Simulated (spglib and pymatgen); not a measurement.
# Ta2(Co7B2)3: a form to analyse

Space group Fm-3m (No. 225); a = b = c = 10.497 Å, α = β = γ = 90.00°

| atom | site | symmetry | x | y | z |
|---|---|---|---|---|---|
| Ta | 8c | -43m | 0.2500 | 0.2500 | 0.2500 |
| Co | 4a | m-3m | 0.0000 | 0.0000 | 0.0000 |
| Co | 32f | .3m | 0.3834 | 0.3834 | 0.3834 |
| Co | 48h | m.m2 | 0.0000 | 0.1690 | 0.1690 |
| B | 24e | 4m.m | 0.0000 | 0.0000 | 0.2747 |

Problem. List the spots of the zero-order Laue zone for the beam along [112].

Solution. one of each Friedel pair, out to 0.56 1/Å (kinematic intensities, thin crystal, no double diffraction; above 0.5 % of the strongest):

| hkl | g (1/Å) | d (Å) | I (%) |
|---|---|---|---|
| 2 -2 0 | 0.269 | 3.711 | 1.1 |
| 2 2 -2 | 0.330 | 3.030 | 2.6 |
| 4 0 -2 | 0.426 | 2.347 | 19 |
| 0 4 -2 | 0.426 | 2.347 | 19 |
| 3 3 -3 | 0.495 | 2.020 | 100 |
| 4 -4 0 | 0.539 | 1.856 | 47 |
| 5 1 -3 | 0.564 | 1.774 | 9.5 |
| 5 -3 -1 | 0.564 | 1.774 | 9.5 |
| 3 -5 1 | 0.564 | 1.774 | 9.5 |
| 1 5 -3 | 0.564 | 1.774 | 9.5 |

The structure is the DFT-relaxed one (GGA, GGA+U or r2SCAN) of Materials Project entry mp-1193985. (spglib and pymatgen; tolerance 0.01 Å.)
